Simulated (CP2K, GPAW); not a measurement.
A CP2K input for a self-consistent single point of Lu2AlSi2 (P1, 5 atoms in the cell) (DFT LDA (Pade form), GPW, DZVP-MOLOPT-SR-GTH basis, GTH-PADE potentials (GTH_POTENTIALS)):

```
&GLOBAL
  PROJECT run
  RUN_TYPE ENERGY_FORCE
  PRINT_LEVEL MEDIUM
&END GLOBAL
&FORCE_EVAL
  METHOD Quickstep
  STRESS_TENSOR ANALYTICAL
  &DFT
    BASIS_SET_FILE_NAME BASIS_MOLOPT
    BASIS_SET_FILE_NAME BASIS_MOLOPT_UCL
    POTENTIAL_FILE_NAME GTH_POTENTIALS
    &QS
      METHOD GPW
      EPS_DEFAULT 1E-10
    &END QS
    &MGRID
      CUTOFF 500
      REL_CUTOFF 40
      NGRIDS 5
    &END MGRID
    &SCF
      SCF_GUESS ATOMIC
      EPS_SCF 1E-7
      MAX_SCF 100
      ADDED_MOS 11
      &DIAGONALIZATION
        ALGORITHM STANDARD
      &END DIAGONALIZATION
      &MIXING
        METHOD BROYDEN_MIXING
        ALPHA 0.3
        NBUFFER 8
      &END MIXING
      &SMEAR ON
        METHOD GAUSSIAN
        SIGMA [eV] 0.05
      &END SMEAR
    &END SCF
    &KPOINTS
      SCHEME MONKHORST-PACK 4 5 5
      GAMMA_CENTERED T
    &END KPOINTS
    &XC
      &XC_FUNCTIONAL PADE
      &END XC_FUNCTIONAL
    &END XC
    &PRINT
      &MO
        EIGENVALUES T
        OCCUPATION_NUMBERS T
        NDIGITS 8
        FILENAME mo
        &EACH
          QS_SCF 0
        &END EACH
        ADD_LAST NUMERIC
      &END MO
      &MULLIKEN ON
      &END MULLIKEN
    &END PRINT
  &END DFT
  &SUBSYS
    &CELL
      ABC 5.33331600 5.33331566 5.33331566
      ALPHA_BETA_GAMMA 136.60556181 118.31523971 78.40667911
      PERIODIC XYZ
    &END CELL
    &COORD
      Lu       2.63837540    -0.66679096     1.57291033
      Lu       1.12450760     2.52911731     1.64758083
      Al       0.00861640    -0.07395437    -0.02463855
      Si       0.08887976    -0.10701588     2.52018455
      Si       3.89043004     1.89336368     0.68109603
    &END COORD
    &KIND Lu
      BASIS_SET DZVP-MOLOPT-SR-GTH-q25
      POTENTIAL GTH-PADE-q25
    &END KIND
    &KIND Al
      BASIS_SET DZVP-MOLOPT-SR-GTH-q3
      POTENTIAL GTH-PADE-q3
    &END KIND
    &KIND Si
      BASIS_SET DZVP-MOLOPT-SR-GTH-q4
      POTENTIAL GTH-PADE-q4
    &END KIND
  &END SUBSYS
  &PRINT
    &FORCES ON
    &END FORCES
    &STRESS_TENSOR ON
    &END STRESS_TENSOR
  &END PRINT
&END FORCE_EVAL
```

Task: Give the GPAW input for the same structure, mesh, smearing and functional.

Result: This is the input that was run; spellings and numerical settings could be chosen otherwise.

```python
from ase import Atoms
from ase.units import GPa
from gpaw import GPAW

atoms = Atoms(['Lu', 'Lu', 'Al', 'Si', 'Si'],
              cell=[[-1.971736, 2.734274, 4.132827],
                    [1.971736, -2.734274, 4.132827],
                    [1.971736, 2.734274, -4.132827]],
              scaled_positions=[[0.688580, 0.195893, 0.491755],
                                [0.289783, 0.822966, 0.515100],
                                [0.001825, -0.019223, -0.007703],
                                [0.290334, 0.497875, 0.787911],
                                [0.729477, 0.502490, 0.212938]],
              pbc=True)

calc = GPAW(mode={'name': 'pw', 'ecut': 800},
            xc='LDA',
            kpts={'size': (4, 5, 5), 'gamma': True},
            occupations={'name': 'methfessel-paxton', 'width': 0.05, 'order': 0},
            nbands=-9,
            convergence={'density': 1e-05},
            symmetry={'symmorphic': False, 'tolerance': 0.0005},
            maxiter=120)

atoms.calc = calc

energy = atoms.get_potential_energy()
print('Energy (eV):', round(energy, 6))
forces = atoms.get_forces()
print('Forces (eV/Ang):')
print(forces.round(5))
stress = atoms.get_stress()
print('Stress (GPa, Voigt):', (stress / GPa).round(4))
```

Basis, cutoffs, solver keys and any potentials are the target program's own. This input uses DFT LDA (Perdew-Wang 92), plane waves, GPAW PAW datasets LDA (gpaw-data 1.0.1). LDA parametrisations can differ slightly between programs.

The starting cell comes from a database of computed structures (which also holds hypothetical and non-ambient phases and stackings), without a prior relaxation at this level. Its atoms were displaced at random from the sites of space group no. 71. For this run, on top of that: lattice scaled by 0.98.
